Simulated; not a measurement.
DFT, PBE, plane waves, the program's default PAW files: Al(100) slab of 16 layers, 1x1, atoms displaced (Al16), unrelaxed, 16 atoms. Basis and mesh were picked for this test and aren't claimed converged.

```json
{
  "cell": "2.86, 2.86, 40.38 Å; 90, 90, 90°",
  "distance_to_the_nearest_atom": "2.79 to 2.87 Å",
  "task": "single point",
  "k mesh": "8×8×1",
  "hamiltonian.xc": "pbe",
  "kind_of_files": "paw",
  "scf.occupations.method": "fermi_dirac",
  "scf.occupations.width": "0.1 eV",
  "scf.initial_density.chi_scale": "0.1",
  "output.forces": "true",
  "binding of workers (--pin)": "off",
  "k-point pools (--kpoint-pools)": "1",
  "memory maximum (--max-ram)": "8GiB",
  "accuracy": "medium (default)",
  "basis.precision": "auto (default)",
  "basis.xc_grid": "2 (default)",
  "scf.eigensolver.kind": "auto (default)",
  "scf.convergence.dr2_threshold": "1e-07 (default)",
  "scf.lower_state_search": "light (default)",
  "k-points after symmetry": "34",
  "bands_at_the_start": "40",
  "electrons": "48",
  "plane waves at Γ": "6491",
  "cutoff (eV)": "420",
  "FFT grid": "20×20×270",
  "symmetry_operations": "1"
}
```

Settings of this run: scf.mixing.algorithm = auto, scf.mixing.preconditioner = none, scf.algorithm = auto; 4 threads.

```tsv
iteration	dr2 (eV)	Hψ
1	3.00e1	8141
2	4.92e4	31000
3	5.41e1	28662
4	1.24e1	3699
5	1.83e1	2577
6	3.65e0	1606
7	9.73e0	2743
8	6.27e0	2790
9	1.09e1	2862
10	2.11e-1	2122
11	1.27e-1	1797
12	3.69e-1	1488
13	7.45e-1	1431
14	4.06e0	1455
…	…	…
20	1.35e-3	1354
21	1.02e-2	1378
22	1.89e-2	1357
23	1.11e-3	1302
24	1.66e-4	1287
25	2.63e-5	1462
26	4.12e-5	2274
27	3.15e-5	1324
…	…	…
31	1.62e-5	1311
32	1.30e-5	1306
33	5.85e-7	1386
34	4.22e-7	1813
35	3.17e-6	1496
36	8.40e-6	1445
37	1.18e-7	1332
38	1.91e-8	11430
```

It converged after 38 SCF iterations (all cycles of the run, searches included).

Q: Which change of one setting makes this cycle converge in far fewer steps?

A: Several could match; the one computed here: scf.mixing.preconditioner = auto (default) (8 SCF iterations (all cycles of the run, searches included)) or scf.mixing.preconditioner = ldos (8 SCF iterations (all cycles of the run, searches included)), all else kept. The other changes of this size gave: scf.mixing.preconditioner = kerker (14); scf.mixing.preconditioner = kerker_dos (14); scf.mixing.preconditioner = local_kerker (24); scf.mixing.algorithm = broyden (48). The first change moves the result by: energy under 0.001 meV/atom, forces (largest component) 0.044 meV/Å. Counts are of single runs.

Keys are those of the program.
